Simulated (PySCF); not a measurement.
Gas-phase reaction: SeO₂ + 4 GeO = GeSe + 3 GeO₂

Energies from PySCF (xtb for GFN2), thermal terms from the rigid-rotor harmonic-oscillator model, ideal gas at 1 bar. † marks an energy on the PBE0/def2-TZVP geometry and frequencies; other levels use their own. MP2 and CCSD(T) freeze the core. 6-31G* has spherical d functions here. All species are closed-shell singlets. B3LYP is the form with VWN-RPA correlation. Ge, Se: all electrons, no relativistic terms. GeO₂: computed as isolated molecules; such fragments, hydroxides, amides, oligomers or adducts are transient or little studied in the gas. MP2 isn't extrapolated to the basis-set limit. CCSD(T) isn't extrapolated to the basis-set limit. Warning, large T1 diagnostic: GeO, GeO₂, SeO₂ (CCSD(T)/def2-SVP†).

```
level               ΔH°(298 K), kJ
------------------  --------------
B3LYP/6-31G*                   ___
BLYP/def2-TZVP†                ___
CCSD(T)/def2-SVP†              ___
GFN2-xTB                       236
MP2/def2-SVP†                  ___
PBE/def2-TZVP†                  90
PBE0/def2-SVP†                  89
ωB97X-V/def2-TZVP†             108
```

Q: Fill in the missing entries.

A: 
- B3LYP/6-31G*, ΔH°(298 K), kJ: 168
- BLYP/def2-TZVP†, ΔH°(298 K), kJ: 142
- CCSD(T)/def2-SVP†, ΔH°(298 K), kJ: 124
- MP2/def2-SVP†, ΔH°(298 K), kJ: 107
